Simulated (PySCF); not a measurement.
Gas-phase reaction: 5 WO2F2 + H2O → 2 WF5OH + 3 WO3

Method: PySCF energies plus ideal-gas RRHO corrections (1 bar). † marks an energy on the PBE0/def2-TZVP geometry and frequencies; other levels use their own. MP2 freezes the core. All species are closed-shell singlets. B3LYP is the form with VWN-RPA correlation. W: scalar-relativistic def2 core potential, no spin-orbit coupling. WO2F2, WF5OH: computed as isolated molecules; such fragments, hydroxides, amides, oligomers or adducts are transient or little studied in the gas. MP2 isn't extrapolated to the basis-set limit; its ΔH°(298 K) is 869.0 kJ in def2-SVP and 910.8 kJ in def2-TZVPP. The harmonic model lacks anharmonicity and excited electronic states, which grow with temperature; levels with a mode under 35 cm⁻¹ are left out. Soft modes under 120 cm⁻¹ make the harmonic entropy rough for WF5OH.

```tsv
level	ΔE electronic, kJ	ΔH°(298 K), kJ	ΔS°(298 K), J/K	ΔG°(1000 K), kJ
B3LYP/def2-TZVP†	829	827	-134	952
HF/def2-TZVP†	966	964	-134	1089
MP2/def2-SVP†	870	869	-134	993
MP2/def2-TZVPP†	912	911	-134	1035
PBE/def2-SVP	700	700	-125	816
PBE0/def2-TZVP	828	826	-134	951
ωB97M-V/def2-TZVP†	845	844	-134	968
ωB97X-V/def2-TZVP†	859	858	-134	982
```
ΔH° is lowest at PBE/def2-SVP and highest at HF/def2-TZVP†. No reference value is set beside these.
